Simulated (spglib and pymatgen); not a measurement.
Space group P2₁/c (No. 14); a = 5.723 Å, b = 5.680 Å, c = 9.823 Å, α = γ = 90.00°, β = 125.56°

| atom | site | symmetry | x | y | z |
|---|---|---|---|---|---|
| Sr | 4e | 1 | 0.2489 | 0.5128 | 0.2511 |
| Co | 2d | -1 | 0.5000 | 0.0000 | 0.5000 |
| W | 2a | -1 | 0.0000 | 0.0000 | 0.0000 |
| O | 4e | 1 | 0.7050 | 0.4924 | 0.2585 |
| O | 4e | 1 | 0.8094 | 0.2605 | 0.0289 |
| O | 4e | 1 | 0.2318 | 0.2786 | 0.4731 |

Problem. Do the factor-group analysis of the Γ-point phonons.

Solution. Point group 2/m, 20 atoms in the primitive cell, 60 modes. Γ = 12Ag + 12Bg + 18Au + 18Bu. Acoustic: Au + 2Bu. IR active: 17Au + 16Bu. Raman active: 12Ag + 12Bg. Silent: none. (Labels as in phonopy's character tables, standard setting.)

Coordinates from mp-19207 of the Materials Project (computed, not measured). (spglib and pymatgen; tolerance 0.01 Å.)
